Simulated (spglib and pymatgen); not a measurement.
Simulated powder pattern, Fe Kα, λ = 1.93735 Å (kinematic, ideal powder, no thermal factors, no anomalous dispersion; the 14 strongest lines at most, above 1 %, up to 2θ = 90°):

```csv
2θ (°),I/Imax (%)
18.54,2.8
37.60,1.1
43.70,22
44.77,2.5
47.85,4.0
52.69,100
57.81,15
66.52,3.2
75.19,14
80.28,22
```

Problem. Which structure gives this pattern?
A. V3GeC, Cmcm (No. 63), a = 3.0652 Å, b = 9.9385 Å, c = 7.8319 Å, α = β = γ = 90.00°
B. V2GeC, P6₃/mmc (No. 194), a = b = 3.0053 Å, c = 12.0236 Å, α = β = 90.00°, γ = 120.00°
C. V2AsC, P6₃/mmc (No. 194), a = b = 3.1143 Å, c = 11.2516 Å, α = β = 90.00°, γ = 120.00°

Solution. B, V2GeC, P6₃/mmc (No. 194), a = b = 3.0053 Å, c = 12.0236 Å, α = β = 90.00°, γ = 120.00°

Other candidates: V2AsC, DFT-relaxed, Materials Project mp-10046; V3GeC, DFT-relaxed, Materials Project mp-1079313.

Coordinates from mp-9957 of the Materials Project (computed, not measured). Worked out with spglib and pymatgen to 0.01 Å.
